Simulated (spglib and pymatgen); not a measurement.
## Ce₂SnS₅: one structure

The cell below is in an arbitrary setting: basis, origin, orientation and order of atoms are not standard.

```
CELL_PARAMETERS angstrom
      7.87729     0.00000     0.00000
     -7.87729     0.00000     3.93352
      0.00000   -11.47206     3.93352
ATOMIC_POSITIONS crystal
  Ce 0.12540 0.99565 0.70974
  Ce 0.21718 0.49565 0.20974
  Ce 0.87206 0.65053 0.05486
  Ce 0.78028 0.15053 0.55486
  S  0.49873 0.82309 0.38230
  S  0.49873 0.32309 0.88230
  S  0.35922 0.51932 0.68607
  S  0.96676 0.62686 0.57853
  S  0.23693 0.23749 0.46790
  S  0.58933 0.73749 0.96790
  S  0.76053 0.40869 0.29670
  S  0.63824 0.12686 0.07853
  S  0.03070 0.01932 0.18607
  S  0.40813 0.90869 0.79670
  Sn 0.99873 0.32309 0.88230
  Sn 0.99873 0.82309 0.38230
```

Question: Find the space group, the conventional cell and the occupied Wyckoff positions.

Answer: Orthorhombic, point group mmm, Pearson symbol oP16; the primitive cell holds 16 atoms. Sites, in one of the equivalent choices of origin:

Space group Pbam (No. 55); a = 7.8773 Å, b = 11.4721 Å, c = 3.9335 Å, α = β = γ = 90.00°

```tsv
atom	site	symmetry	x	y	z
Ce	4h	..m	0.0459	0.3274	0.5000
Sn	2a	..2/m	0.0000	0.0000	0.0000
S	2c	..2/m	0.0000	0.5000	0.0000
S	4g	..m	0.3357	0.3038	0.0000
S	4h	..m	0.1762	0.0856	0.5000
```

Coordinates from mp-1106406 of the Materials Project (computed, not measured). Analysis: spglib and pymatgen, 0.01 Å.
